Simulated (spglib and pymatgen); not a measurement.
Space group Immm (No. 71); a = 4.2715 Å, b = 5.5957 Å, c = 8.2928 Å, α = β = γ = 90.00°

```tsv
atom	site	symmetry	x	y	z
Y	4j	mm2	0.0000	0.5000	0.2032
Ni	4h	m2m	0.0000	0.2118	0.5000
Sn	2a	mmm	0.0000	0.0000	0.0000
```

Problem. Describe the stacking of atomic layers parallel to (011) and the surface mesh of an ideal cut.

Solution. Surface mesh 4.271 Å × 5.439 Å, angle 113.1°, area 21.37 Å². The stacking repeats (up to a lateral shift) every 4.638 Å. Layers (atoms within 0.1 Å grouped), per mesh:

| layer | height (Å) | atoms | gap to next (Å) |
|---|---|---|---|
| 1 | 0.02 | Y Ni | 1.36 |
| 2 | 1.38 | Sn | 1.36 |
| 3 | 2.73 | Ni Y | 1.93 |

Coordinates from mp-1068331 of the Materials Project (computed, not measured). Analysis: spglib and pymatgen, 0.01 Å.
